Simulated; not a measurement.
## Refining one setting for Ni6SnSb (P1, 8 atoms in the cell)

```
CELL_PARAMETERS angstrom
      4.23675     0.00000     0.00000
      0.00000     5.27443     0.00000
      0.00000     0.00000     4.48066
ATOMIC_POSITIONS crystal
  Ni 0.49527 0.74772 0.82539
  Ni 0.49875 0.25671 0.84207
  Ni 0.00216 0.74898 0.17169
  Ni 0.00969 0.25296 0.17338
  Ni 0.99382 0.49934 0.69359
  Ni 0.50221 0.99703 0.29919
  Sn 0.00222 0.99498 0.66928
  Sb 0.49588 0.50229 0.32540
```

Method: PBEsol, default PAW files made with PBE (plane waves).

The starting cell comes from a database of computed structures (which also holds hypothetical and non-ambient phases and stackings), without a prior relaxation at this level. Its atoms were displaced at random from the sites of space group no. 25. Spin polarisation is off. The program's pressure includes its estimate of the finite-basis (Pulay) stress.

Held fixed: kpoints.mp_grid.grid = 6 5 5; hamiltonian.xc = pbesol; hamiltonian.pseudopotentials = {kind: paw} (the program's default PAW files); scf.occupations.method = gaussian; scf.occupations.width = 0.0037 Ry.

ΔF is the free energy per atom less that of the last row (16).

```csv
basis.ecutrho_ratio,ΔF (meV/atom),pressure (GPa),largest force (eV/Å)
2,-6.3,-0.84,0.582
3,-0.10,-1.40,0.579
4,0.00,-1.41,0.579
5,0.00,-1.41,0.579
6,0.00,-1.41,0.579
8,0.00,-1.41,0.579
10,0.00,-1.41,0.579
12,0.00,-1.41,0.579
16,0.00,-1.41,0.579
```

Pressure within 0.1 GPa of the last row: from basis.ecutrho_ratio = 3 on; the one before it is off by 0.57 GPa. The value it settles on is -1.41 GPa at this level of theory and with the other settings as held.

Largest force within 0.01 eV/Å of the last row: from basis.ecutrho_ratio = 2 on, the coarsest one. The value it settles on is 0.579 eV/Å at this level of theory and with the other settings as held.

Keys are those of the program.
